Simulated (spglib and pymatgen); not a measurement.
A powder of Y$_{2}$Fe$_{2}$O$_{7}$ is cubic.

Simulated powder pattern, Ag Kα, λ = 0.560885 Å (kinematic, ideal powder, no thermal factors, no anomalous dispersion; the 18 strongest lines at most, above 1 %, up to 2θ = 30°):

| 2θ (°) | I/Imax (%) |
|---|---|
| 5.58 | 2.4 |
| 11.18 | 100 |
| 12.91 | 24 |
| 14.08 | 9.3 |
| 16.80 | 3.7 |
| 18.30 | 58 |
| 19.15 | 1.7 |
| 21.50 | 48 |
| 22.46 | 10 |
| 23.16 | 1.1 |
| 26.00 | 8.5 |
| 26.61 | 2.0 |
| 28.18 | 1.1 |
| 28.38 | 19 |
| 29.13 | 14 |
| 29.68 | 1.4 |

### Question
Index the lines and give the lattice centring and cell parameters.

### Answer
With 1/d² = (h² + k² + l²)/a², the values of sin²θ stand in the ratios 3 : 12 : 16 : 19 : 27 : 32 : 35 : 44 : 48 : 51 : 64 : 67 : 75 : 76 : 80 : 83. Centring F, a = b = c = 9.9750 Å, α = β = γ = 90.00°. Lines: 5.58° (111), 11.18° (222), 12.91° (400), 14.08° (331), 16.80° (511)+(333), 18.30° (440), 19.15° (531), 21.50° (622), 22.46° (444), 23.16° (711)+(551), 26.00° (800), 26.61° (733), 28.18° (751)+(555), 28.38° (662), 29.13° (840), 29.68° (753)+(911). The structure behind the pattern has space group Fd-3m, origin choice 1 (No. 227); the lines alone need not fix it.

Structure: Materials Project mp-1379819, relaxed with DFT. By spglib and pymatgen, symprec 0.01 Å.
